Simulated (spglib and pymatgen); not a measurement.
# Lu2B6Ru structure problem

Space group Pbam (No. 55); a = 8.996 Å, b = 11.350 Å, c = 3.581 Å, α = 90.00°, β = 90.00°, γ = 90.00°

```json
[
 {"atom": "Lu", "site": "4g", "symmetry": "..m", "x": "0.3205", "y": "0.4144", "z": "0.0000"},
 {"atom": "Lu", "site": "4g", "symmetry": "..m", "x": "0.4438", "y": "0.1271", "z": "0.0000"},
 {"atom": "B", "site": "4h", "symmetry": "..m", "x": "0.0536", "y": "0.0663", "z": "0.5000"},
 {"atom": "B", "site": "4h", "symmetry": "..m", "x": "0.2490", "y": "0.0796", "z": "0.5000"},
 {"atom": "B", "site": "4h", "symmetry": "..m", "x": "0.2917", "y": "0.2346", "z": "0.5000"},
 {"atom": "B", "site": "4h", "symmetry": "..m", "x": "0.1310", "y": "0.3158", "z": "0.5000"},
 {"atom": "B", "site": "4h", "symmetry": "..m", "x": "0.4817", "y": "0.2871", "z": "0.5000"},
 {"atom": "B", "site": "4h", "symmetry": "..m", "x": "0.1070", "y": "0.4705", "z": "0.5000"},
 {"atom": "Ru", "site": "4g", "symmetry": "..m", "x": "0.1379", "y": "0.1791", "z": "0.0000"}
]
```

**Question.** List the strongest reflections for Ag Kα radiation (λ = 0.560885 Å).

**Answer.** Simulated powder pattern, Ag Kα, λ = 0.560885 Å (kinematic, ideal powder, no thermal factors, no anomalous dispersion; the 30 strongest lines at most, above 1 %, up to 2θ = 30°):

| 2θ (°) | d (Å) | I/Imax (%) | hkl |
|---|---|---|---|
| 8.98 | 3.581 | 100 | (001) |
| 11.10 | 2.899 | 41 | (310) |
| 11.12 | 2.895 | 38 | (230) |
| 11.34 | 2.837 | 28 | (040) |
| 11.90 | 2.706 | 26 | (140) |
| 12.14 | 2.651 | 30 | (320) |
| 13.71 | 2.350 | 9.9 | (330) |
| 14.30 | 2.253 | 53 | (311) |
| 14.31 | 2.251 | 50 | (231) |
| 14.49 | 2.224 | 37 | (041) |
| 14.93 | 2.159 | 35 | (141) |
| 15.13 | 2.131 | 41 | (321) |
| 16.41 | 1.965 | 15 | (331) |
| 18.02 | 1.790 | 27 | (002) |
| 18.82 | 1.715 | 8.4 | (520) |
| 20.22 | 1.598 | 9.0 | (450) |
| 20.89 | 1.547 | 9.6 | (521) |
| 21.19 | 1.525 | 9.8 | (270) |
| 21.22 | 1.523 | 15 | (312) |
| 21.22 | 1.523 | 14 | (232) |
| 21.35 | 1.514 | 11 | (042) |
| 21.65 | 1.493 | 11 | (142) |
| 21.75 | 1.486 | 7.6 | (610) |
| 21.79 | 1.484 | 13 | (322) |
| 22.16 | 1.459 | 11 | (451) |
| 22.19 | 1.458 | 7.8 | (171) |
| 23.06 | 1.403 | 12 | (271) |
| 23.57 | 1.373 | 9.2 | (611) |
| 27.95 | 1.161 | 8.3 | (272) |
| 29.44 | 1.104 | 15 | (313)+(233) |

Coordinates from mp-1201540 of the Materials Project (computed, not measured). By spglib and pymatgen, symprec 0.01 Å.
